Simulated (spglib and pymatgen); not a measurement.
```
Rb2NaCeI6
1.0
    0.00000     6.26063     6.26063
    6.26063     0.00000     6.26063
    6.26063     6.26063     0.00000
Rb Na Ce I
2 1 1 6
Cartesian
  9.39094   9.39094   9.39094
  3.13031   3.13031   3.13031
  6.26063   6.26063   6.26063
  0.00000   0.00000   0.00000
  3.11867   6.26063   6.26063
  9.40258   6.26063   6.26063
  6.26063   3.11867   6.26063
  6.26063   9.40258   6.26063
  6.26063   6.26063   3.11867
  6.26063   6.26063   9.40258
```

Compute the reciprocal basis b1, b2, b3 (a_i·b_j = 2π δ_ij).

rows in 1/Å:
```
-0.5018   0.5018   0.5018
 0.5018  -0.5018   0.5018
 0.5018   0.5018  -0.5018
```

Zone volume 0.5054 Å⁻³.

Reduce the Γ-centred 4×4×4 Monkhorst–Pack mesh by symmetry and time reversal: how many points are left?

8 of 64.

Which high-symmetry points and path would a band plot use?

This is not unique; one that fits is the path of Hinuma et al. (seekpath, lattice type cF2): Γ–X, X–U, K–Γ, Γ–L, L–W, W–X.

| point | k1 | k2 | k3 |
|---|---|---|---|
| Γ | 0.0000 | 0.0000 | 0.0000 |
| X | 0.5000 | 0.0000 | 0.5000 |
| U | 0.6250 | 0.2500 | 0.6250 |
| K | 0.3750 | 0.3750 | 0.7500 |
| L | 0.5000 | 0.5000 | 0.5000 |
| W | 0.5000 | 0.2500 | 0.7500 |

The structure is the DFT-relaxed one (GGA, GGA+U or r2SCAN) of Materials Project entry mp-1110771. Analysis: spglib and pymatgen, 0.01 Å.
